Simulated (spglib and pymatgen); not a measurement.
```cif
data_B2Ca2N2Ni2
_chemical_formula_sum 'Ca2 Ni2 B2 N2'
_space_group_name_H-M_alt 'P4/nmm :1'
_space_group_IT_number 129
_space_group_name_Hall 'P 4ab 2ab -1ab'
_cell_length_a 3.53534
_cell_length_b 3.53534
_cell_length_c 7.62418
_cell_angle_alpha 90.000
_cell_angle_beta 90.000
_cell_angle_gamma 90.000
loop_
_space_group_symop_operation_xyz
  'x, y, z'
  '-y+1/2, x+1/2, z'
  '-x, -y, z'
  'y+1/2, -x+1/2, z'
  'x+1/2, -y+1/2, -z'
  '-y, -x, -z'
  '-x+1/2, y+1/2, -z'
  'y, x, -z'
  '-x+1/2, -y+1/2, -z'
  'y, -x, -z'
  'x+1/2, y+1/2, -z'
  '-y, x, -z'
  '-x, y, z'
  'y+1/2, x+1/2, z'
  'x, -y, z'
  '-y+1/2, -x+1/2, z'
loop_
_atom_site_label
_atom_site_type_symbol
_atom_site_symmetry_multiplicity
_atom_site_Wyckoff_symbol
_atom_site_fract_x
_atom_site_fract_y
_atom_site_fract_z
_atom_site_occupancy
Ca1 Ca 2 c 0.00000 0.50000 0.34124 1
Ni1 Ni 2 a 0.00000 0.00000 0.00000 1
B1 B 2 c 0.50000 0.00000 0.15404 1
N1 N 2 c 0.50000 0.00000 0.33656 1
```

**Question.** Do the factor-group analysis of the Γ-point phonons.

**Answer.** Point group 4/mmm, 8 atoms in the primitive cell, 24 modes. Γ = 3A1g + B1g + 4Eg + 4A2u + 4Eu. Acoustic: A2u + Eu. IR active: 3A2u + 3Eu. Raman active: 3A1g + B1g + 4Eg. Silent: none. (Labels as in phonopy's character tables, standard setting.)

The structure is the DFT-relaxed one (GGA, GGA+U or r2SCAN) of Materials Project entry mp-1079500. Analysis: spglib and pymatgen, 0.01 Å.
